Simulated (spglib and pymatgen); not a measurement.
```cif
data_Lu16Mg8Se32
_chemical_formula_sum 'Mg8 Lu16 Se32'
_space_group_name_H-M_alt 'Fd-3m :1'
_space_group_IT_number 227
_space_group_name_Hall 'F 4d 2 3 -1d'
_cell_length_a 11.43536
_cell_length_b 11.43536
_cell_length_c 11.43536
_cell_angle_alpha 90.000
_cell_angle_beta 90.000
_cell_angle_gamma 90.000
loop_
_atom_site_label
_atom_site_type_symbol
_atom_site_symmetry_multiplicity
_atom_site_Wyckoff_symbol
_atom_site_fract_x
_atom_site_fract_y
_atom_site_fract_z
_atom_site_occupancy
Mg1 Mg 8 b 0.50000 0.50000 0.50000 1
Lu1 Lu 16 c 0.12500 0.12500 0.12500 1
Se1 Se 32 e 0.36911 0.36911 0.36911 1
```

Problem. Compute the powder pattern for Cu Kα radiation (λ = 1.54184 Å).

Solution. Simulated powder pattern, Cu Kα, λ = 1.54184 Å (kinematic, ideal powder, no thermal factors, no anomalous dispersion; the 30 strongest lines at most, above 1 %, up to 2θ = 90°):

```json
[
 {"2θ (°)": "13.41", "d (Å)": "6.602", "I/Imax (%)": "70", "hkl": "(111)"},
 {"2θ (°)": "25.84", "d (Å)": "3.448", "I/Imax (%)": "55", "hkl": "(311)"},
 {"2θ (°)": "31.29", "d (Å)": "2.859", "I/Imax (%)": "100", "hkl": "(400)"},
 {"2θ (°)": "34.18", "d (Å)": "2.623", "I/Imax (%)": "13", "hkl": "(331)"},
 {"2θ (°)": "41.01", "d (Å)": "2.201", "I/Imax (%)": "29", "hkl": "(511)+(333)"},
 {"2θ (°)": "44.84", "d (Å)": "2.022", "I/Imax (%)": "86", "hkl": "(440)"},
 {"2θ (°)": "47.01", "d (Å)": "1.933", "I/Imax (%)": "20", "hkl": "(531)"},
 {"2θ (°)": "52.47", "d (Å)": "1.744", "I/Imax (%)": "8.4", "hkl": "(533)"},
 {"2θ (°)": "55.69", "d (Å)": "1.651", "I/Imax (%)": "26", "hkl": "(444)"},
 {"2θ (°)": "57.56", "d (Å)": "1.601", "I/Imax (%)": "12", "hkl": "(551)+(711)"},
 {"2θ (°)": "62.37", "d (Å)": "1.489", "I/Imax (%)": "13", "hkl": "(553)+(731)"},
 {"2θ (°)": "65.28", "d (Å)": "1.429", "I/Imax (%)": "14", "hkl": "(800)"},
 {"2θ (°)": "71.44", "d (Å)": "1.320", "I/Imax (%)": "9.0", "hkl": "(751)+(555)"},
 {"2θ (°)": "74.17", "d (Å)": "1.279", "I/Imax (%)": "33", "hkl": "(840)"},
 {"2θ (°)": "75.79", "d (Å)": "1.255", "I/Imax (%)": "6.8", "hkl": "(911)+(753)"},
 {"2θ (°)": "80.05", "d (Å)": "1.199", "I/Imax (%)": "7.5", "hkl": "(931)"},
 {"2θ (°)": "82.68", "d (Å)": "1.167", "I/Imax (%)": "28", "hkl": "(844)"},
 {"2θ (°)": "84.25", "d (Å)": "1.149", "I/Imax (%)": "4.4", "hkl": "(933)+(755)"},
 {"2θ (°)": "88.43", "d (Å)": "1.105", "I/Imax (%)": "9.0", "hkl": "(951)+(773)"}
]
```

Coordinates from mp-10191 of the Materials Project (computed, not measured). Worked out with spglib and pymatgen to 0.01 Å.
